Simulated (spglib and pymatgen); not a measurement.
An unreduced description of a crystal follows.

```yaml
crystal:
  lattice:
    - [0.00000, 0.00000, -3.54745]
    - [-7.03078, 0.00000, 0.00000]
    - [0.00000, 7.03078, 3.54745]
  atoms:
    - { symbol: Er, position: [0.40301, 0.28188, 0.59051] }
    - { symbol: Er, position: [0.40301, 0.78188, 0.09051] }
    - { symbol: Ni, position: [0.98666, 0.44630, 0.17416] }
    - { symbol: Ni, position: [0.81936, 0.94630, 0.50686] }
    - { symbol: Ni, position: [0.56743, 0.19823, 0.25493] }
    - { symbol: Ni, position: [0.56743, 0.86553, 0.75493] }
    - { symbol: Ni, position: [0.23859, 0.36553, 0.92609] }
    - { symbol: Ni, position: [0.23859, 0.69823, 0.42609] }
    - { symbol: Ni, position: [0.81936, 0.11746, 0.00686] }
    - { symbol: Ni, position: [0.98666, 0.61746, 0.67416] }
    - { symbol: P, position: [0.12340, 0.00227, 0.31090] }
    - { symbol: P, position: [0.68262, 0.56149, 0.87012] }
    - { symbol: P, position: [0.12340, 0.06149, 0.81090] }
    - { symbol: P, position: [0.68262, 0.50227, 0.37012] }
```

What is the symmetry of this crystal? Give space group, standard cell and sites.

Tetragonal, point group 4/mmm, Pearson symbol tP14; the primitive cell holds 14 atoms. Sites, in one of the equivalent choices of origin:

Space group P4₂/mnm (No. 136); a = b = 7.031 Å, c = 3.547 Å, α = β = γ = 90.00°

| atom | site | symmetry | x | y | z |
|---|---|---|---|---|---|
| Er | 2b | m.mm | 0.0000 | 0.0000 | 0.5000 |
| Ni | 8i | m.. | 0.0837 | 0.3356 | 0.0000 |
| P | 4g | m.2m | 0.2796 | 0.2796 | 0.5000 |

Coordinates from mp-1105062 of the Materials Project (computed, not measured). (spglib and pymatgen; tolerance 0.01 Å.)
